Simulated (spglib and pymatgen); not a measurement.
Space group P4/mbm (No. 127); a = 9.5830 Å, b = 9.5830 Å, c = 3.0578 Å, α = 90.00°, β = 90.00°, γ = 90.00°

```
atom  site  symmetry       x       y       z
----  ----  --------  ------  ------  ------
Sc      4g      m.2m  0.3233  0.1767  0.0000
Sc      2a     4/m..  0.0000  0.0000  0.0000
B       4g      m.2m  0.1223  0.3777  0.0000
Ir      8j       m..  0.0703  0.2227  0.5000
Ir      2c      m.mm  0.0000  0.5000  0.5000
```

Problem. Which lines does a powder of this crystal give with Cu Kα radiation (λ = 1.54184 Å)?

Solution. Simulated powder pattern, Cu Kα, λ = 1.54184 Å (kinematic, ideal powder, no thermal factors, no anomalous dispersion; the 30 strongest lines at most, above 1 %, up to 2θ = 90°):

```
2θ (°)  I/Imax (%)          hkl
------  ----------  -----------
20.73           48        (210)
26.30           14        (220)
29.21          100        (001)
29.48           39        (310)
33.72           55        (320)
36.08           60        (211)
37.54           28        (400)
38.74           90        (410)
39.71           32        (221)
39.91           15        (330)
41.97           90        (311)
42.17           60        (420)
45.20           64        (321)
48.26           27        (401)
49.24           49        (411)
52.12           40        (421)
60.56           25        (002)
61.17           12        (620)
62.01           12        (540)
65.32           15        (630)
65.99           13        (601)
69.20           17        (621)
69.34           25  (710)+(550)
69.99           26        (541)
71.14           14        (322)
73.12           22        (631)
74.25           27        (412)
76.55           21        (422)
76.96           43  (711)+(551)
83.12           15        (820)
```

The structure is the DFT-relaxed one (GGA, GGA+U or r2SCAN) of Materials Project entry mp-1209011. Analysis: spglib and pymatgen, 0.01 Å.
